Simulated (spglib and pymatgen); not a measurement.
Space group Cmc2₁ (No. 36); a = 3.257 Å, b = 12.907 Å, c = 4.036 Å, α = β = γ = 90.00°

```json
[
 {"atom": "Sc", "site": "4a", "symmetry": "m..", "x": "0.0000", "y": "0.3244", "z": "0.2497"},
 {"atom": "H", "site": "4a", "symmetry": "m..", "x": "0.0000", "y": "0.0161", "z": "0.5670"},
 {"atom": "O", "site": "4a", "symmetry": "m..", "x": "0.0000", "y": "0.7149", "z": "0.2491"},
 {"atom": "O", "site": "4a", "symmetry": "m..", "x": "0.0000", "y": "0.0693", "z": "0.7448"}
]
```

Question: List the spots of the zero-order Laue zone for the beam along [211].

Answer: one of each Friedel pair, out to 0.92 1/Å (kinematic intensities, thin crystal, no double diffraction; above 0.5 % of the strongest):

```
hkl      g (1/Å)  d (Å)  I (%)
-------  -------  -----  -----
1 -1 -1    0.402  2.487     30
1 -3 1     0.458  2.184     14
0 2 -2     0.519  1.926    100
2 -2 -2    0.804  1.244     36
1 1 -3     0.808  1.238    3.9
1 -5 3     0.893  1.120     70
2 -6 2     0.916  1.092    6.4
```

Structure: Materials Project mp-625150, relaxed with DFT. Analysis: spglib and pymatgen, 0.01 Å.
